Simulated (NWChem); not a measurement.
Species: C$_{2}$H$_{2}$BrCl; SMILES C(Cl)(Br)=C

Program: NWChem. All runs use the structure optimised with PBE0/def2-SVP. Level: PBE0/def2-SVP with SMD (1 M gas to 1 M solution), gas-phase geometry.

For solvent water:

```yaml
solvation free energy (kcal/mol): 0.2
cavity-dispersion-structure term (kcal/mol): 2.0
dipole in solution (D): 1.76
```

### Question
Estimate the same quantities for solvent n-hexane.

### Answer
| Quantity | Result |
|---|---|
| solvation free energy (kcal/mol) | -3.4 |
| cavity-dispersion-structure term (kcal/mol) | -2.6 |
| dipole in solution (D) | 1.43 |
